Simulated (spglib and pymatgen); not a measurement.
**Nb(SBr)$_{2}$ in C2/m**

Space group C2/m (No. 12); a = 6.664 Å, b = 11.450 Å, c = 7.153 Å, α = 90.00°, β = 109.52°, γ = 90.00°

```csv
atom,site,symmetry,x,y,z
Nb,4g,2,0.0000,0.1257,0.0000
S,4i,m,0.1386,0.0000,0.3020
S,4i,m,0.3215,0.0000,0.1290
Br,8j,1,0.2691,0.2958,0.2298
```

List all atoms of the conventional cell.

20 atoms, in fractional coordinates:

| atom | x | y | z |
|---|---|---|---|
| Nb | 0.0000 | 0.1257 | 0.0000 |
| Nb | 0.0000 | 0.8743 | 0.0000 |
| Nb | 0.5000 | 0.3743 | 0.0000 |
| Nb | 0.5000 | 0.6257 | 0.0000 |
| S | 0.1386 | 0.0000 | 0.3020 |
| S | 0.3614 | 0.5000 | 0.6980 |
| S | 0.6386 | 0.5000 | 0.3020 |
| S | 0.8614 | 0.0000 | 0.6980 |
| S | 0.1785 | 0.5000 | 0.8710 |
| S | 0.3215 | 0.0000 | 0.1290 |
| S | 0.6785 | 0.0000 | 0.8710 |
| S | 0.8215 | 0.5000 | 0.1290 |
| Br | 0.2309 | 0.2042 | 0.7702 |
| Br | 0.2309 | 0.7958 | 0.7702 |
| Br | 0.2691 | 0.2958 | 0.2298 |
| Br | 0.2691 | 0.7042 | 0.2298 |
| Br | 0.7309 | 0.2958 | 0.7702 |
| Br | 0.7309 | 0.7042 | 0.7702 |
| Br | 0.7691 | 0.2042 | 0.2298 |
| Br | 0.7691 | 0.7958 | 0.2298 |

The structure is the DFT-relaxed one (GGA, GGA+U or r2SCAN) of Materials Project entry mp-1079264. Worked out with spglib and pymatgen to 0.01 Å.
